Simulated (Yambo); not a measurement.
Yambo run on Pb₂GeTeSe₂ (space group P3m1, No. 156). The wavefunctions are PBE (stringent potentials; Quantum ESPRESSO, PseudoDojo norm-conserving, 124 Ry, scalar-relativistic) ones on a 3×3×1 mesh (69 occupied bands); a = b = 4.2509 Å, c = 10.6093 Å, α = β = 90.00°, γ = 120.00°.

Yambo input:

```
rim_cut
gw0
dyson
el_el_corr
HF_and_locXC
ppa
em1d
RandQpts= 1000000
RandGvec= 1 Ry
EXXRLvcs= 124 Ry
VXCRLvcs= 496 Ry
Chimod= "HARTREE"
% BndsRnXp
 35 | 336 |
%
NGsBlkXp= 12 Ry
% LongDrXp
 1.0 | 1.0 | 1.0 |
%
PPAPntXp= 27.2114 eV
% GbndRnge
 1 | 336 |
%
GTermKind= "BG"
DysSolver= "n"
ExtendOut
% QPkrange
 1 | 1 | 69 | 70 |
%
```

k points by index: 1 = Γ.

Table of the .qp output:

```
#    K-point    Band    Eo [eV]    E [eV]    E-Eo [eV]    Vxc [eV]    Vnlxc [eV]    Sc|Eo [eV]    Sc|E [eV]    dSc/dw|Eo [eV]    Re(Z)    Im(Z)
#
    1    69    0.000000    -0.257391    -0.257391    -13.66161    -14.42437    0.436814    0.505374    -7.246416    0.789699    -0.001474
    1    70    1.626041    1.619663    -0.006379    -12.23629    -9.031380    -3.212918    -3.211290    -7.047341    0.794288    -0.001473
```
(The two width columns are left out.) Convergence of these settings isn't established.

Spin-orbit coupling is not included.

Geometry relaxed with PBEsol.

The structure is a Materials Project entry; no match was found in the copy of COD used, and its stability was not checked.
